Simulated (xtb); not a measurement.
Input for xtb: GFN2-xTB on C3H4N2 (SMILES c1cn[nH]c1).

```
$ xtb mol.xyz --gfn 2 --sp --chrg 0 --uhf 0
9

C     -0.81785037     0.59538878    -0.07898503
C     -0.92023423    -0.81033238    -0.02855696
N      0.27116521    -1.38652503     0.07461933
N      1.13823271    -0.35945452     0.09079073
C      0.53315300     0.84831659     0.00111605
H     -1.61079234     1.31767425    -0.16147057
H     -1.80770269    -1.42128545    -0.06302720
H      2.12152089    -0.55193887     0.16443026
H      1.09250784     1.76815666     0.00108337
```

The head of its log:

```
[...]
           -------------------------------------------------
          |                Calculation Setup                |
           -------------------------------------------------



           -------------------------------------------------
          |                 G F N 2 - x T B                 |
           -------------------------------------------------

        Reference                      10.1021/acs.jctc.8b01176
      * Hamiltonian:
        H0-scaling (s, p, d)           1.850000    2.230000    2.230000
        zeta-weighting                 0.500000
      * Dispersion:
        s8                             2.700000
        a1                             0.520000
        a2                             5.000000
        s9                             5.000000
      * Repulsion:
        kExp                           1.500000    1.000000
        rExp                           1.000000
      * Coulomb:
        alpha                          2.000000
        third order                    shell-resolved
        anisotropic                    true
        a3                             3.000000
        a5                             4.000000
        cn-shift                       1.200000
        cn-exp                         4.000000
        max-rad                        5.000000


          ...................................................
          :                      SETUP                      :
          :.................................................:
          :  # basis functions                  24          :
          :  # atomic orbitals                  24          :
          :  # shells                           14          :
          :  # electrons                        26          :
          :  max. iterations                   250          :
          :  Hamiltonian                  GFN2-xTB          :
          :  restarted?                      false          :
          :  GBSA solvation                  false          :
          :  PC potential                    false          :
          :  electronic temp.          300.0000000     K    :
          :  accuracy                    1.0000000          :
          :  -> integral cutoff          0.2500000E+02      :
          :  -> integral neglect         0.1000000E-07      :
          :  -> SCF convergence          0.1000000E-05 Eh   :
          :  -> wf. convergence          0.1000000E-03 e    :
          :  Broyden damping             0.4000000          :
          :  net charge                          0          :
          :  unpaired electrons                  0          :
          ...................................................

 iter      E             dE          RMSdq      gap      omega  full diag
   1    -14.4275866 -0.144276E+02  0.384E+00    5.38       0.0  T
   2    -14.4725378 -0.449513E-01  0.313E+00    4.87       1.0  T
```

Task: What total energy does the run end on?

Result: -14.2784 hartree.
